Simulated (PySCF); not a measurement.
Gas-phase reaction: i-Si4H10 + 2 H = 4 SiH3

Energies from PySCF, thermal terms from the rigid-rotor harmonic-oscillator model, ideal gas at 1 bar. † marks an energy on the PBE0/def2-TZVP geometry and frequencies; other levels use their own. MP2 freezes the core. 6-31G* has spherical d functions here. Open shells (unrestricted): H (multiplicity 2), SiH3 (multiplicity 2); the rest are closed-shell singlets. B3LYP is the form with VWN-RPA correlation. MP2 isn't extrapolated to the basis-set limit.

| level | ΔH°(298 K), kJ |
|---|---|
| B3LYP/6-31G* | 148 |
| BLYP/def2-TZVP† | ? |
| HF/def2-TZVP† | 92 |
| MP2/def2-SVP† | ? |
| LDA/def2-TZVP† | ? |
| ωB97M-V/def2-TZVP† | 216 |
| ωB97X-V/def2-TZVP† | 230 |

Problem. Some entries are withheld; supply them.

Solution. 
- BLYP/def2-TZVP†, ΔH°(298 K), kJ: 129
- MP2/def2-SVP†, ΔH°(298 K), kJ: 196
- LDA/def2-TZVP†, ΔH°(298 K), kJ: 258
